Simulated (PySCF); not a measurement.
These are PBE0-D3(BJ)/def2-TZVP (PySCF) values and carry that method's errors. All species are isolated molecules in the gas phase. Delta-SCF ions had no search for a lower state. Excitations are Tamm–Dancoff values on a coarser integration grid. The basis has no diffuse functions, so Rydberg states are missing or too high.

Reference species (SMILES): `C=[SiH]Br` (neutral, multiplicity 1).

```json
{
 "T1 excitation (TDA)": "2.77 eV",
 "brightest of the four lowest singlets (TDA)": "5.47 eV",
 "vertical ionisation energy (Delta-SCF)": "8.60 eV",
 "HOMO": "-6.66 eV"
}
```

After one change: the T1 excitation (TDA) decreases by 0.33 eV; the brightest of the four lowest singlets (TDA) falls by 0.12 eV; the vertical ionisation energy (Delta-SCF) decreases by 0.15 eV; the HOMO rises by 0.06 eV.

Name the change that produced these shifts. The new species is one of these.
A. `C=[SiH]Cl`
B. `C=[SiH]OC` (C–Si–O–C torsion 0°)
C. `C=[SiH][GeH3]`
D. `[C-]#[N+][SiH]=C`

C, `C=[SiH][GeH3]`
